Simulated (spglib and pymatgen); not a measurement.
```cif
data_Mn8Ta4
_chemical_formula_sum 'Ta4 Mn8'
_space_group_name_H-M_alt 'P63/mmc'
_space_group_IT_number 194
_space_group_name_Hall '-P 6c 2c'
_cell_length_a 4.95169
_cell_length_b 4.95169
_cell_length_c 7.86918
_cell_angle_alpha 90.000
_cell_angle_beta 90.000
_cell_angle_gamma 120.000
loop_
_atom_site_label
_atom_site_type_symbol
_atom_site_symmetry_multiplicity
_atom_site_Wyckoff_symbol
_atom_site_fract_x
_atom_site_fract_y
_atom_site_fract_z
_atom_site_occupancy
Ta1 Ta 4 f 0.33333 0.66667 0.06026 1
Mn1 Mn 2 a 0.00000 0.00000 0.00000 1
Mn2 Mn 6 h 0.33987 0.16994 0.25000 1
```

Question: Decompose the zone-centre vibrations into irreducible representations and say which are IR or Raman active.

Answer: Point group 6/mmm, 12 atoms in the primitive cell, 36 modes. Γ = 2A1g + A2g + 2B1g + 2E1g + 3E2g + 3A2u + B1u + 3B2u + 4E1u + 3E2u. Acoustic: A2u + E1u. IR active: 2A2u + 3E1u. Raman active: 2A1g + 2E1g + 3E2g. Silent: A2g + 2B1g + B1u + 3B2u + 3E2u. (Labels as in phonopy's character tables, standard setting.)

Question: State what symmetry allows for the dielectric, piezoelectric and elastic tensors.

Answer: 
* **Point group**: 6/mmm
* **Centre of inversion**: yes
* **Chiral (Sohncke) group**: no
* **Spontaneous polarisation**: forbidden
* **Dielectric tensor**: 2 independent; non-zero ε11, ε22, ε33
* **Piezoelectric tensor**: all zero
* **Elastic tensor**: 5 independent; non-zero C11, C12, C13, C22, C23, C33, C44, C55, C66

(Cartesian frame: a along x, b in the xy plane; Voigt indices.)

Structure: Materials Project mp-12678, relaxed with DFT. By spglib and pymatgen, symprec 0.01 Å.
